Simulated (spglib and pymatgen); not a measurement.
Simulated powder pattern, Fe Kα, λ = 1.93735 Å (kinematic, ideal powder, no thermal factors, no anomalous dispersion; the 14 strongest lines at most, above 1 %, up to 2θ = 90°):

| 2θ (°) | I/Imax (%) |
|---|---|
| 30.93 | 24 |
| 37.34 | 99 |
| 38.25 | 29 |
| 39.09 | 33 |
| 39.24 | 71 |
| 39.79 | 68 |
| 40.83 | 100 |
| 42.08 | 42 |
| 42.76 | 26 |
| 44.58 | 45 |
| 46.92 | 18 |
| 48.18 | 48 |
| 51.64 | 25 |
| 80.69 | 22 |

Task: To which candidate does the pattern belong?
A) Na3Bi, Fm-3m (No. 225), a = b = c = 7.5905 Å, α = β = γ = 90.00°
B) Tb5Bi3, Pnma (No. 62), a = 12.1202 Å, b = 9.4920 Å, c = 8.3031 Å, α = β = γ = 90.00°
C) Tb3Mg, P4/mmm (No. 123), a = b = 3.6180 Å, c = 9.1672 Å, α = β = γ = 90.00°
D) TbMg3, P6₃/mmc (No. 194), a = b = 6.6767 Å, c = 5.1680 Å, α = β = 90.00°, γ = 120.00°

Result: B, Tb5Bi3, Pnma (No. 62), a = 12.1202 Å, b = 9.4920 Å, c = 8.3031 Å, α = β = γ = 90.00°

Other candidates: TbMg3, DFT-relaxed, Materials Project mp-1187361; Na3Bi, DFT-relaxed, Materials Project mp-977189; Tb3Mg, DFT-relaxed, Materials Project mp-1217629.

The structure is the DFT-relaxed one (GGA, GGA+U or r2SCAN) of Materials Project entry mp-1198601. Analysis: spglib and pymatgen, 0.01 Å.
